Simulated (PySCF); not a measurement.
Isomers of C2H2O2. All species are isolated molecules in the gas phase. One relaxed conformer stands for each flexible species; it need not be the lowest. Strings in code marks are SMILES.

Level of theory: PySCF with B3LYP-D3(BJ)/def2-TZVP. All candidates: neutral, multiplicity 1. B3LYP has the VWN-RPA correlation part, as in Gaussian. 

| Property | Value |
|---|---|
| HOMO | -7.65 eV |
| HOMO–LUMO gap | 4.24 eV |
| LUMO | -3.42 eV |

### Question
Identify which member has these values.
(A) `O=CC=O` (O–C–C–O torsion 180°)
(B) `O=C1CO1`
(C) `O=C=CO`

### Answer
A, `O=CC=O` (O–C–C–O torsion 180°). The others give `O=C1CO1`: -8.10 eV, 7.68 eV, -0.42 eV; `O=C=CO`: -6.54 eV, 4.72 eV, -1.82 eV
